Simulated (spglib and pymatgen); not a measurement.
**TaSe2 in Fmm2**

Space group Fmm2 (No. 42); a = 3.473 Å, b = 24.313 Å, c = 6.018 Å, α = β = γ = 90.00°

```csv
atom,site,symmetry,x,y,z
Ta,4a,mm2,0.0000,0.0000,0.9185
Se,8c,m..,0.0000,0.0684,0.2518
```

In the conventional cell, repeated periodically, the Ta atom at (0.0000, 0.0000, 0.9185) of the first cell is removed; no atom relaxes.

### Question
Give the symmetry of the changed crystal and its independent sites.

### Answer
Orthorhombic, point group mm2 (order 4, from 4), Pearson symbol oP11. Geometry alone; nothing is said of energy. Sites in one of the equivalent settings:

Space group Pmm2 (No. 25); a = 3.473 Å, b = 24.313 Å, c = 6.018 Å, α = β = γ = 90.00°

```
atom  site  symmetry       x       y       z
----  ----  --------  ------  ------  ------
Ta      1c       mm2  0.5000  0.0000  0.4185
Se      2g       m..  0.0000  0.0684  0.2517
Se      2h       m..  0.5000  0.4316  0.2517
Ta      1d       mm2  0.5000  0.5000  0.9185
Se      2g       m..  0.0000  0.4316  0.7517
Se      2h       m..  0.5000  0.0684  0.7517
Ta      1b       mm2  0.0000  0.5000  0.4185
```

The structure is the DFT-relaxed one (GGA, GGA+U or r2SCAN) of Materials Project entry mp-8954. By spglib and pymatgen, symprec 0.01 Å.
